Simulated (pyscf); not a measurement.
A first-order saddle from PySCF, ωB97X-D3(BJ)/def2-SVP:

```xyz
7

O      1.5697    -0.1953     0.0901
Re     0.1241     0.1950    -0.6661
O     -0.4523     1.6788    -0.1372
O     -1.0471    -1.1047    -0.9824
Cl     0.7902     0.6589    -2.7470
Cl    -1.0140    -0.7664     1.5890
H     -1.3683    -1.3142     0.1909
```
Charge 0, spin multiplicity 1.

Surface: singlet, charge 0. Lowest wavenumbers (cm⁻¹): 1449i, 100, 139, 206, 238.

**Question.** Name the species on either side of this saddle.

**Answer.** O=Re(=O)(=O)–Cl (SMILES [O]=[Re](=[O])(=[O])[Cl]) + HCl (SMILES Cl) <-> O=Re(=O)(OH)(Cl)–Cl (SMILES [O]=[Re](=[O])([OH])([Cl])[Cl]), an addition across a multiple bond or ene-type step read from left to right: Cl–H broken and Cl–Re, H–O formed. At ωB97M-D3(BJ)/def2-TZVP it lies +22.3 kcal/mol from the left side and +21.9 kcal/mol from the right (each side as separated species at their lowest minima found). This is the saddle that the search found; another between the same sides may lie lower. Elements past Kr carry the def2 core potentials, without spin-orbit coupling.
